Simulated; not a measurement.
**W(110) / 1 layer Ta(110) / W(110): resistance against film thickness**

Aim: what a thin film of another metal adds to the resistance, first W(110) / 1 layer Ta(110) / W(110).

Calculated with an electronic-structure code; plane-wave DFT, PBE, PAW files; ballistic transport by layer matching (Landauer), zero bias; PAW set soft_1.

## Step 1: Starting point

The cell holds 10 atoms: 9 W and 1 Ta. Cell: a = 2.741 Å, b = 2.741 Å, c = 22.684 Å, α = 90.0°, β = 90.0°, γ = 109.5°. It derives from W and Ta. Regions: lead, 9 atoms (9 W); films, 1 atom (1 Ta). The structure is stacked along c, and the current runs across the ab planes.

## Step 2: With 1 layer

The film is laid into the lead at the lead's in-plane lattice, and the cell closes on the lead's own image. The mesh across the current, 28×28, is finer than the density's, because channels open and close sharply across the zone. Energies from -1 to 1 eV in steps of 0.036 eV cover the slope of the Fermi function at 300 K, so the program can form a conductance.

Input file input.yaml:

```yaml
crystal:
  lattice:
    - [1.5824, -2.2378515411, 0.0]
    - [1.5824, 2.2378515411, 0.0]
    - [0.0, 0.0, 22.6836536326]
  atoms:
    - { symbol: W, position: [0.0, 0.0, 0.049327405] }
    - { symbol: W, position: [0.5, 0.5, 0.1479822151] }
    - { symbol: W, position: [0.0, 0.0, 0.2466370252] }
    - { symbol: W, position: [0.5, 0.5, 0.3452918353] }
    - { symbol: Ta, position: [0.0, 0.0, 0.450672595] }
    - { symbol: W, position: [0.5, 0.5, 0.5560533546] }
    - { symbol: W, position: [0.0, 0.0, 0.6547081647] }
    - { symbol: W, position: [0.5, 0.5, 0.7533629748] }
    - { symbol: W, position: [0.0, 0.0, 0.8520177849] }
    - { symbol: W, position: [0.5, 0.5, 0.950672595] }
kpoints:
  mp_grid: { grid: [14, 14, 2] }
hamiltonian:
  xc: pbe
  pseudopotentials: { kind: paw, paw: { folder: soft_1 } }
scf:
  occupations: { method: fermi_dirac, width: 0.1 }
output:
  transmission: { leads: [[0, 1]], kmesh: [28, 28], e_range: [-1.0, 1.0], de: 0.036 }
  write_potential: true
  write_density: true
  volumetric_format: npy
  elf: true
```

Run with:

```
$ dft run input.yaml --threads 4 --pin off --max-ram 15360MiB --backend cpu --events-out ev --progress --plain --runs-dir out
```

Numbers of over 12 decimals in the logs are rounded to 6 here.

Log:

```text
Engine: dft, aarch64-unknown-linux-gnu
Pseudopotentials: kind: paw
Pseudopotential: W, paw, valence charge 14, recommended cutoff 420 eV (normal), soft_1/W.paw
Pseudopotential: Ta, paw, valence charge 13, recommended cutoff 420 eV (normal), soft_1/Ta.paw
Functional definition: PBE
  parameter kappa = 0.804
  parameter beta = 0.066725
  exchange = pbe_x(kappa = kappa, mu = beta*pi^2/3)
  correlation = pbe_c(beta = beta)
Crystal: 10 atoms, lattice volume = 160.654 Å³
Basis set: ecut = 420 eV, 3189 PW (Γ)
Bands: 84, of which v1, the nominal top of the filled ones, is band 70 counted from 1 (69 counted from 0)
Symmetry: 8 space group operations
Space group: Cmmm (ITA 65), of the structure as read, at distance tolerance 5.4e-5 Å
k-points: 114 of 392
Non-local potential: W, projectors of the file, l = 0: 3, l = 1: 2, l = 2: 2, l = 3: 1
Non-local potential: Ta, projectors of the file, l = 0: 3, l = 1: 2, l = 2: 2, l = 3: 1
PAW form: soft (Blöchl's): semilocal exchange-correlation on the pseudo side does not see the compensation charge
PAW one-centre angular grid: W, 590 points (default); XC on 64 Gauss nodes
PAW one-centre angular grid: Ta, 590 points (default); XC on 64 Gauss nodes
Initial density: superposition of atomic densities (chi_scale 0.1, normalization cell, long waves of neutral atoms (reshape's long-wave potential 10.14 eV rms, cloud 3.32 Å wide))
Initial wavefunctions: pseudopotential atomic-orbital guess
Functional: x = pbe(κ = 0.804, μ = 0.219515), c = pbe(β = 0.066725)
SCF iter   1: F=—  HF=-103423.308392 eV  |F-HF|=—  |Δ(HF+E_count)|=         —  Δρ=1.42e-1  dr2=5.47e2  ethr=3.10e-3  ⟨swp⟩=4.8  Hψ=35548  notcnv=0  defer=9
preconditioner: auto → Kerker (q_TF=auto, 2.663 Å⁻¹)  [metal: Δε(μ)=0.007 eV  Ē_g=5.489 eV  σ=0.100 eV  W_gap=0.02  n_scr=46 (ndim 8)  ℏωp=22.5 eV  f_vac=0.000  D(μ)=7.33/eV (n_scr^D=74)]
SCF iter   2: F=—  HF=-103414.020307 eV  |F-HF|=—  |Δ(HF+E_count)|=    9.29e0  Δρ=8.05e-2  dr2=1.97e2  ethr=3.10e-3  ⟨swp⟩=3.0  Hψ=16423  notcnv=0  defer=181
SCF iter   3: F=—  HF=-103407.941035 eV  |F-HF|=—  |Δ(HF+E_count)|=    6.08e0  Δρ=2.83e-2  dr2=3.91e1  ethr=3.10e-3  ⟨swp⟩=3.3  Hψ=17503  notcnv=0  defer=104
SCF iter   4: F=—  HF=-103407.140246 eV  |F-HF|=—  |Δ(HF+E_count)|=   8.01e-1  Δρ=1.85e-2  dr2=1.50e1  ethr=3.10e-3  ⟨swp⟩=2.6  Hψ=11921  notcnv=0  defer=56
SCF iter   5: F=—  HF=-103406.748258 eV  |F-HF|=—  |Δ(HF+E_count)|=   3.92e-1  Δρ=3.42e-3  dr2=3.31e-1  ethr=3.10e-3  ⟨swp⟩=3.4  Hψ=18538  notcnv=0  defer=52
SCF iter   6: F=—  HF=-103406.744264 eV  |F-HF|=—  |Δ(HF+E_count)|=   3.99e-3  Δρ=1.94e-3  dr2=1.92e-1  ethr=2.38e-4  ⟨swp⟩=1.1  Hψ=9910  notcnv=0  defer=52
SCF iter   7: F=—  HF=-103406.740191 eV  |F-HF|=—  |Δ(HF+E_count)|=   4.07e-3  Δρ=2.95e-4  dr2=1.05e-3  ethr=1.38e-4  ⟨swp⟩=1.1  Hψ=9530  notcnv=0  defer=52
SCF iter   8: F=—  HF=-103406.740095 eV  |F-HF|=—  |Δ(HF+E_count)|=   9.59e-5  Δρ=1.86e-4  dr2=1.43e-3  ethr=7.54e-7  ⟨swp⟩=2.0  Hψ=12651  notcnv=0  defer=51
SCF iter   9: F=—  HF=-103406.740057 eV  |F-HF|=—  |Δ(HF+E_count)|=   3.79e-5  Δρ=2.47e-5  dr2=2.75e-6  ethr=7.54e-7  ⟨swp⟩=1.7  Hψ=9712  notcnv=0  defer=51
SCF iter  10: F=—  HF=-103406.740061 eV  |F-HF|=—  |Δ(HF+E_count)|=   3.83e-6  Δρ=5.16e-6  dr2=1.76e-6  ethr=1.98e-9  ⟨swp⟩=2.1  Hψ=15648  notcnv=0  defer=50
SCF iter  11: F=—  HF=-103406.740061 eV  |F-HF|=—  |Δ(HF+E_count)|=   1.45e-7  Δρ=1.89e-6  dr2=2.20e-7  ethr=1.27e-9  ⟨swp⟩=1.0  Hψ=9521  notcnv=0  defer=50
SCF iter  12: F=-103406.740061 eV  HF=-103406.740061 eV  |F-HF|=8.69e-9  |Δ(HF+E_count)|=   6.42e-9  Δρ=5.22e-7  dr2=8.88e-9  ethr=7.19e-11  ⟨swp⟩=5.9  Hψ=18323  notcnv=0
SCF 1 converged in 12 iterations: F = -103406.740061 eV  dr2 = 8.88e-9
  greatest PAW one-centre occupation: 0.999 electrons in one spin orbital (limit 2), on the W atom at site 8 (counted from 0), in its partial waves of l = 0
transmission: 699 of 6963 steps passed
transmission: 1395 of 6963 steps passed
[...]
transmission: 6963 of 6963 steps passed
SCF converged after 12 iterations
Free energy (F): -103406.740061 eV
Harris-Foulkes:  -103406.740061 eV  (|F-HF|=8.69e-9)
Internal energy: -103406.600306 eV  (E = F + TS)
E sigma→0 (E₀):  -103406.670184 eV
Entropy (-TS):   -0.139755 eV (-13.976 meV/atom)
Fermi energy:    21.949452 eV
--- Per-component energies (eV) ---
  E_band       = -871.929147
  E_kinetic    = 4189.531670
  E_local      = -5730.951744  (includes V_loc(G=0)·N_el)
  E_nonlocal   = -239.995130
  E_hartree    = 2395.951704
  E_xc         = -2731.323471
  E_vxc        = -2316.714250  (∫ρ·V_xc dr)
  E_paw        = -85505.440613  (= ΣΔE_a)
  E_vpaw       = -1565.702293  (= ΣTr[D̂ρ^β])
  E_aug_tail   = 0.001422  (compensation charges beyond the density's cutoff)
  E_ewald      = -15784.374144
  E_smearing   = -0.139755  (= −TS)
  E_closure    = 0.000000  (closes the sum)
  Σ components = -103406.740061   (vs F -103406.740061, Δ=0.00e0)
--- Band table (eV; the first three rows and the last of 114) ---
  k-point 0: bands = [... 66 lower, 21.1386, 21.2325, 21.3752, 21.4739, 21.6488, 21.7119, 22.6399, 22.6580, ... 10 higher]
  k-point 1: bands = [... 66 lower, 20.8825, 21.1804, 21.2057, 21.3747, 21.8516, 22.2794, 22.3058, 22.3787, ... 10 higher]
  k-point 2: bands = [... 66 lower, 21.0190, 21.1779, 21.3154, 21.3756, 21.5808, 21.8391, 22.2112, 22.9047, ... 10 higher]
  k-point 113: bands = [... 66 lower, 22.2164, 22.4940, 22.6007, 22.7436, 23.8430, 23.8938, 23.9059, 23.9718, ... 10 higher]
--- Transmission ---
  basis      : 63 plane waves across, 33 finite elements along
  points     : 211, standing for a mesh of 28 x 28
  filling    : by the input's occupations and mesh, since the crystals that have channels conduct as metals do. If one of these is a semiconductor, that mesh has misplaced its level
  energies   : 56 from -1.000000 to 0.980000 eV about the Fermi level, 0.036000 eV apart; the leads are filled to 0.000000 eV, and channels, transmission and decay are at 0.008000 eV
  crystal 0  : W1, at the sites [0, 1], period 2.2379 Å, over 20.14 Å; its Hamiltonian steps by up to 3.8 meV
    offset         : up to 0.0000 Å between an atom of the period and one for which it stands
    filled         : 0.7 meV under the level at which it is neutral
    channels       : 8.367347e-1 a spin
    conductance    : 9.1705e14 S/m² at 300 K; may be off by some 0.0 % by where its bands' edges are placed, 8.4 % from the k-mesh, 0.1 % from the distance to neutral
    slowest decay  : 0.0154 /Å at (-0.4643, 0.2143)
  junction   : crystal 0 to crystal 0, -0.70 to 19.75 Å
    transmission   : 5.005697e-1 a spin
    conductance    : 5.4679e14 S/m² at 300 K (5.9095e14 on every other point, 5.4618e14 on every other energy)
    error estimate : 0.1 % from the energy spacing and 0.0 % from band edges of the leads and from resonances (wavevectors taken as independent; lower de), 8.5 % from the k-mesh, 1.0 % from the steps of its leads' Hamiltonians or their offsets (lay more layers), 0.0 % from the distance to neutral
    resistance     : 7.3840e-4 Ω µm² beyond half of each lead's own
```

Elapsed: 3.6 min, on 4 threads of Arm Neoverse V1, shared host; peak memory 1.3 GiB.

In the SCF lines HF is the Harris–Foulkes energy and dr2 the Hartree energy of the density residual, in eV; the loop may stop once dr2 is under the threshold and the program's other checks hold. Hψ counts applications of the Hamiltonian.

This step gave:

- free energy: -103406.7401 eV
- energy at zero smearing: -103406.6702 eV
- Fermi energy: 21.95 eV
- cell area: 7.082 Å²
- step of the lead's potential: 3.8 meV
- ballistic conductance of the lead: 9.17e14 S/m²
- estimated errors of the lead's conductance: 0, 8.4, 0.1 % (band edges, k-mesh, distance from neutral)
- lead conductance per cell: 0.8383 G₀
- conductance of the junction: 5.47e14 S/m²
- junction conductance per cell: 0.4998 G₀
- estimated errors of the junction's conductance: 0.1, 0, 8.5, 1, 0 % (energy step, band edges, k-mesh, leads' steps, distance from neutral)
- area resistance that the stack adds (contact term taken off, spin by spin): 0.7384 fΩ m²

Per spin. Transmission, zone mean against energy, zero at the Fermi level:

energy (eV), transmission, zone mean and a bar from the least value:
```
   -1.000      0.644 ##############
   -0.892      0.631 #############
   -0.820      0.617 ############
   -0.712      0.559 #######
   -0.640      0.549 ######
   -0.532      0.542 ######
   -0.424      0.536 #####
   -0.352      0.515 ###
   -0.244      0.475 
   -0.136      0.491 #
   -0.064      0.496 ##
    0.008      0.501 ##
    0.044      0.502 ##
    0.116      0.510 ###
    0.224      0.513 ###
    0.332      0.537 #####
    0.404      0.568 ########
    0.512      0.605 ###########
    0.620      0.656 ###############
    0.692      0.685 #################
    0.800      0.747 #######################
    0.872      0.780 #########################
    0.980      0.836 ##############################
```

Per spin. Open channels, zone mean, lead against energy, zero at the Fermi level:

energy (eV), open channels, zone mean, lead and a bar from the least value:
```
   -1.000       0.86 #####
   -0.892       0.87 ######
   -0.820       0.86 #####
   -0.712       0.76 ##
   -0.640       0.76 ##
   -0.532       0.79 ###
   -0.424       0.79 ###
   -0.352       0.75 ##
   -0.244       0.70 
   -0.136       0.76 ##
   -0.064       0.79 ###
    0.008       0.84 #####
    0.044       0.87 ######
    0.116       0.94 ########
    0.224       1.05 ############
    0.332       1.08 #############
    0.404       1.17 ################
    0.512       1.30 #####################
    0.620       1.35 ######################
    0.692       1.34 ######################
    0.800       1.40 ########################
    0.872       1.46 ##########################
    0.980       1.58 ##############################
```

Transmission over k1 and k2. At 0.0080 eV from the Fermi level.

Ten even steps from '_' (0.00) to '@' (1.85), each cell a mean:
```
@@%%##++++++++____________**%%@@##__________++++++++##@@
##**======++++______________--==--__________++++++++++##
++++++======++______________________________++++++++++++
++++++======++==..__________________..::..__==++++++++++
----------++**++**::________________--++==..__----------
__________--++%%@@##::____________..==++==::--__________
____________::**@@%%**..__________..==++++====::________
________________==**==::__--========++==----::..________
..________________....::::--++++==++==..____________..::
**==________________::::--++**##**====______________**%%
@@@@==______________==--********##====______________**@@
%%@@##______________====####**++----::________________**
..==--____________..==++==**++==..::....________________
____________::------++++++====--..::--++--______________
__________::==++++++==....________..**%%%%==..__________
__________..==--==++==..____________--%%@@@@++::________
::::::::::::__..==++--________________--##++**++::::::::
++++++++++++--__::--..__________________::++**====++++++
++++++++++++++______________________________++======++++
****++++++++++__________..::::______________++++======**
@@@@##++++++++__________**@@%%==____________++++++++**%%
@@@@%%++++++++__________--@@@@@@::__________++++++++%%@@
```
Columns: k1 (b1) from -0.5 to 0.464; rows upwards: k2 (b2) from -0.5 to 0.464.

Open channels over k1 and k2. At 0.0080 eV from the Fermi level.

Ten even steps from '0' (0.00) to '9' (3.71), each cell a mean:
```
5542225000000455500000222245
4422225000000033300000222224
2222223000000000000000222222
2222277440000000002222222222
1333177555100000022222221111
2000055565520000022222220000
1000015569771111144222220000
0000000458872222224522220000
1000000036622333222411100011
5300000002224555422200000055
5540000002225555522200000055
5550000002224555422200000004
3330001113222444224420000000
0000012225422222268853000000
0000022223542222277955400000
3000022222220000035575550000
1111122222220000002555661222
2222222222200000000155882333
2222222000000000000000332222
3322222000001110000000522223
5542222000005553000000522245
9552222040005555400040322255
```
Columns: k1 (b1) from -0.5 to 0.464; rows upwards: k2 (b2) from -0.5 to 0.464.

Valence density in the ca plane at fractional y = 0.000, with atoms of W and Ta within 0.2 Å of it. It is the smooth field of the valence electrons, not physical close to the nuclei.

Values in e/Å³, 5 rows by 16 columns, each cell a mean:
```
4.1 0.4 0.3 0.5 4.3 1.8 0.3 0.3 1.3 3.9 0.6 0.3 0.3 3.0 3.2 0.3
1.0 0.3 0.4 0.3 1.0 0.5 0.3 0.3 0.4 1.0 0.3 0.3 0.3 0.7 0.8 0.3
0.4 0.3 0.4 0.3 0.4 0.3 0.3 0.3 0.3 0.4 0.3 0.4 0.3 0.4 0.4 0.3
1.9 0.3 0.3 0.4 2.0 0.8 0.3 0.3 0.6 2.0 0.4 0.3 0.3 1.4 1.5 0.3
4.7 0.5 0.3 0.6 4.9 2.3 0.3 0.3 1.6 4.2 0.7 0.3 0.3 3.6 3.8 0.3
```
Columns run along c (16.0 Å, from fractional 0.05 to 0.75 of the cell), rows up along a (2.7 Å). Atoms in or near the plane, at fractional coordinates: W at (0.05, 0.00), W at (0.25, 0.00), Ta at (0.45, 0.00), W at (0.65, 0.00).

Electrostatic potential energy in the ca plane at fractional y = 0.000, with atoms of W and Ta within 0.2 Å of it. With pseudopotentials it is smooth inside the atoms' cores, unlike the true potential.

Ten even steps from '0' (-25 eV) to '9' (23 eV), each cell a mean:
```
00279999995000159999998400017999999830002799
11589999997311379999999731148999999862125899
56899999999755799999999876689999999986568999
88999989999988999998999998899999899999889999
77999989999877899999999987789999899998789999
23689999998533589999999753368999999974236999
00379999996100169999998510027999999840003799
00169999985000049999998400016999999720002799
```
Columns run along c (16.0 Å, from fractional 0.05 to 0.75 of the cell; values clipped at the 3rd and 97th percentile), rows up along a (2.7 Å). Atoms in or near the plane, at fractional coordinates: W at (0.05, 0.00), W at (0.25, 0.00), Ta at (0.45, 0.00), W at (0.65, 0.00).

ELF in the ca plane at fractional y = 0.000, with atoms of W and Ta within 0.2 Å of it. It is the smooth field of the valence electrons, not physical close to the nuclei.

Values, 5 rows by 16 columns, each cell a mean:
```
0.56 0.35 0.37 0.35 0.57 0.43 0.40 0.41 0.42 0.61 0.34 0.39 0.38 0.50 0.52 0.37
0.37 0.40 0.35 0.39 0.38 0.33 0.39 0.41 0.31 0.41 0.35 0.38 0.41 0.33 0.34 0.41
0.34 0.46 0.37 0.45 0.33 0.41 0.40 0.43 0.39 0.30 0.44 0.40 0.43 0.37 0.36 0.44
0.48 0.37 0.35 0.36 0.49 0.34 0.39 0.40 0.31 0.57 0.31 0.37 0.40 0.39 0.41 0.39
0.47 0.37 0.40 0.37 0.47 0.47 0.41 0.43 0.46 0.47 0.38 0.42 0.38 0.49 0.49 0.38
```
Columns run along c (16.0 Å, from fractional 0.05 to 0.75 of the cell), rows up along a (2.7 Å). Atoms in or near the plane, at fractional coordinates: W at (0.05, 0.00), W at (0.25, 0.00), Ta at (0.45, 0.00), W at (0.65, 0.00).

The lead's potential steps by 3.8 meV from period to period, small in itself. The program estimates the junction's conductance to 8.5 % from the k-mesh, 0 % from the leads' distance from neutral and 1 % from their steps.

By hand: 1/G − 1/G_lead = 1/0.5468 − 1/0.9171 = 0.738 fΩ m² with G in 10¹⁵ S/m².

## Step 3: With 2 layers, film layers 2

The stack now holds 2 film layers; the k-mesh follows the cell, and the energies span -0.27 to 0.27 eV.

System of this step: W(110) / 2 layers Ta(110) / W(110). The cell holds 10 atoms: 8 W and 2 Ta. Cell: a = 2.741 Å, b = 2.741 Å, c = 22.989 Å, α = 90.0°, β = 90.0°, γ = 109.5°. It derives from W and Ta. Regions: lead, 8 atoms (8 W); films, 2 atoms (2 Ta). The structure is stacked along c, and the current runs across the ab planes.

Input file input.yaml:

```yaml
crystal:
  lattice:
    - [1.5824, -2.2378515411, 0.0]
    - [1.5824, 2.2378515411, 0.0]
    - [0.0, 0.0, 22.9887918541]
  atoms:
    - { symbol: W, position: [0.0, 0.0, 0.0486726653] }
    - { symbol: W, position: [0.5, 0.5, 0.1460179958] }
    - { symbol: W, position: [0.0, 0.0, 0.2433633263] }
    - { symbol: W, position: [0.5, 0.5, 0.3407086568] }
    - { symbol: Ta, position: [0.0, 0.0, 0.444690661] }
    - { symbol: Ta, position: [0.5, 0.5, 0.555309339] }
    - { symbol: W, position: [0.0, 0.0, 0.6592913432] }
    - { symbol: W, position: [0.5, 0.5, 0.7566366737] }
    - { symbol: W, position: [0.0, 0.0, 0.8539820042] }
    - { symbol: W, position: [0.5, 0.5, 0.9513273347] }
kpoints:
  mp_grid: { grid: [14, 14, 2] }
hamiltonian:
  xc: pbe
  pseudopotentials: { kind: paw, paw: { folder: soft_1 } }
scf:
  occupations: { method: fermi_dirac, width: 0.1 }
output:
  transmission:
    leads: [[0, 1]]
    kmesh: [28, 28]
    e_range: [-0.27, 0.27]
    de: 0.036
  write_potential: true
  write_density: true
  volumetric_format: npy
```

Log:

```text
[...]
Crystal: 10 atoms, lattice volume = 162.815 Å³
Basis set: ecut = 420 eV, 3239 PW (Γ)
Bands: 83, of which v1, the nominal top of the filled ones, is band 69 counted from 1 (68 counted from 0)
Symmetry: 8 space group operations
[...]
k-points: 114 of 392
[...]
--- Transmission ---
  basis      : 63 plane waves across, 33 finite elements along
  points     : 211, standing for a mesh of 28 x 28
[...]
filled         : 6.9 meV under the level at which it is neutral
    channels       : 8.367347e-1 a spin
[...]
slowest decay  : 0.0078 /Å at (-0.4643, 0.2143)
  junction   : crystal 0 to crystal 0, 0.70 to 21.45 Å
    transmission   : 4.195537e-1 a spin
[...]
resistance     : 1.0928e-3 Ω µm² beyond half of each lead's own
[key lines of the parts left out:]
SCF converged after 13 iterations
Free energy (F): -102953.981553 eV
Fermi energy:    21.493096 eV
```

Elapsed: 1.7 min, on 4 threads; peak memory 1.3 GiB; 6.4 min of CPU time.

Numbers from this step:

```
free energy                                                                : -102953.9816 eV
energy at zero smearing                                                    : -102953.8959 eV
Fermi energy                                                               : 21.49 eV
step of the lead's potential                                               : 25.9 meV
ballistic conductance of the lead                                          : 9.12e14 S/m²
estimated errors of the lead's conductance                                 : 0, 8.4, 0.6 % (band edges, k-mesh, distance from neutral)
lead conductance per cell                                                  : 0.8336 G₀
conductance of the junction                                                : 4.57e14 S/m²
junction conductance per cell                                              : 0.4175 G₀
estimated errors of the junction's conductance                             : 0, 0, 10.2, 7.8, 0 % (energy step, band edges, k-mesh, leads' steps, distance from neutral)
area resistance that the stack adds (contact term taken off, spin by spin) : 1.093 fΩ m²
```

Per spin. The transmission, zone mean by energy, zero at the Fermi level:

| energy (eV) | transmission, zone mean |
| --- | --- |
| -0.270 | 0.408 |
| -0.234 | 0.402 |
| -0.198 | 0.387 |
| -0.162 | 0.404 |
| -0.126 | 0.414 |
| -0.090 | 0.422 |
| -0.054 | 0.421 |
| -0.018 | 0.418 |
| 0.018 | 0.420 |
| 0.054 | 0.414 |
| 0.090 | 0.415 |
| 0.126 | 0.416 |
| 0.162 | 0.417 |
| 0.198 | 0.397 |
| 0.234 | 0.392 |
| 0.270 | 0.388 |

The conductance of the junction is 4.6e14 S/m², 16 % under the 5.5e14 S/m² of the last finished run, no more than the error estimates, leads' steps apart, of 8.5 and 10 % together.

(Continued in part 2 of 3.)

[Logs are printed without paths, hosts, clocks, repeated set-up lines and the standing remarks that a program may print on its own settings, such as how far it seeks lower states.]

[Hosts, paths, dates, database ids (printed as entryN), source tags and the programs' standing remarks are cut or masked in the printed files.]
